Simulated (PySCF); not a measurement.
Gas-phase reaction: 2 H₂BNH₂ ⇌ B₂H₆ + 2 H + 2 N

Method: PySCF energies plus ideal-gas RRHO corrections (1 bar). † marks an energy on the PBE0/def2-TZVP geometry and frequencies; other levels use their own. MP2 freezes the core. 6-31G* has spherical d functions here. Open shells (unrestricted): H (multiplicity 2), N (multiplicity 4); the rest are closed-shell singlets. B3LYP is the form with VWN-RPA correlation. H₂BNH₂: computed as isolated molecules; such fragments, hydroxides, amides, oligomers or adducts are transient or little studied in the gas. MP2 isn't extrapolated to the basis-set limit; its ΔH°(298 K) is 1487.0 kJ in def2-SVP and 1554.3 kJ in def2-TZVPP. The harmonic model lacks anharmonicity and excited electronic states, which grow with temperature; levels with a mode under 35 cm⁻¹ are left out.

```
level               ΔE electronic, kJ  ΔH°(298 K), kJ  ΔS°(298 K), J/K  ΔG°(600 K), kJ
------------------  -----------------  --------------  ---------------  --------------
B3LYP/def2-TZVP†                 1681            1608              312            1416
HF/6-31G*                        1047             970              311             779
HF/def2-TZVP†                    1091            1018              312             826
MP2/def2-SVP†                    1560            1487              312            1295
PBE/def2-TZVP†                   1704            1631              312            1439
PBE0/def2-QZVP†                  1654            1581              312            1389
PBE0/def2-TZVP                   1644            1572              312            1380
ωB97X-V/def2-TZVP†               1663            1590              312            1398
```
ΔH° is lowest at HF/6-31G* and highest at PBE/def2-TZVP†. No reference value is set beside these.
